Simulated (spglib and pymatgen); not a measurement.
BaBrCl structure problem

```yaml
crystal:
  lattice:
    - [8.25845, 0.00000, 0.00000]
    - [0.00000, 4.85289, 0.00000]
    - [0.00000, 0.00000, 9.57759]
  atoms:
    - { symbol: Ba, position: [0.26418, 0.25000, 0.12107] }
    - { symbol: Ba, position: [0.73582, 0.75000, 0.87893] }
    - { symbol: Ba, position: [0.23582, 0.75000, 0.62107] }
    - { symbol: Ba, position: [0.76418, 0.25000, 0.37893] }
    - { symbol: Br, position: [0.02850, 0.25000, 0.82932] }
    - { symbol: Br, position: [0.97150, 0.75000, 0.17068] }
    - { symbol: Br, position: [0.47150, 0.75000, 0.32932] }
    - { symbol: Br, position: [0.52850, 0.25000, 0.67068] }
    - { symbol: Cl, position: [0.14270, 0.25000, 0.43197] }
    - { symbol: Cl, position: [0.85730, 0.75000, 0.56803] }
    - { symbol: Cl, position: [0.35730, 0.75000, 0.93197] }
    - { symbol: Cl, position: [0.64270, 0.25000, 0.06803] }
```

### Question
Give it as an XYZ file.

### Answer

```xyz
12
Lattice="8.2584 0.0000 0.0000 0.0000 4.8529 0.0000 0.0000 0.0000 9.5776" Properties=species:S:1:pos:R:3 pbc="T T T"
Ba     2.1817     1.2132     1.1596
Ba     6.0767     3.6397     8.4180
Ba     1.9475     3.6397     5.9484
Ba     6.3109     1.2132     3.6292
Br     0.2354     1.2132     7.9429
Br     8.0231     3.6397     1.6347
Br     3.8939     3.6397     3.1541
Br     4.3646     1.2132     6.4235
Cl     1.1785     1.2132     4.1372
Cl     7.0800     3.6397     5.4404
Cl     2.9507     3.6397     8.9260
Cl     5.3077     1.2132     0.6516
```

The structure is the DFT-relaxed one (GGA, GGA+U or r2SCAN) of Materials Project entry mp-1012551. By spglib and pymatgen, symprec 0.01 Å.
